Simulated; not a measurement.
CH4Si, SMILES `C[SiH]` (excited triplet) (charge 0, multiplicity 3). This triplet is an excited state, 1.01 eV above the relaxed singlet at the level composite: frozen-core CCSD(T) with HF/cc-pVQZ and the correlation energy extrapolated as X^-3 from cc-pVTZ and cc-pVQZ, plus CCSDT(Q) minus CCSD(T) in cc-pVDZ // PBE0-D3(BJ)/def2-TZVP.

Cartesian coordinates (Å):
SMILES: C[SiH]
```xyz
6

C     -0.5958     0.0480    -0.0178
Si     1.2149     0.5174    -0.2454
H     -1.2363     0.8540    -0.3803
H     -0.8193    -0.1181     1.0386
H     -0.8318    -0.8570    -0.5824
H      2.2684    -0.4442     0.1873
```
Charge 0, spin multiplicity 3.

Task: Give the natural occupations of the active orbitals, the CASSCF energy and the corrected energy for the program with frozen-core fic-MRCISD+Q@CASSCF(12e,12o)/cc-pVTZ // PBE0-D3(BJ)/def2-TZVP.

Result: 
```json
{
  "natural_occupations": "1.98, 1.98, 1.98, 1.98, 1.97, 1.00, 1.00, 0.03, 0.02, 0.02, 0.02, 0.02",
  "CASSCF energy": "-329.1800 Ha",
  "corrected_energy": "-329.3869 Ha",
  "weight_of_the_reference": "0.928"
}
```
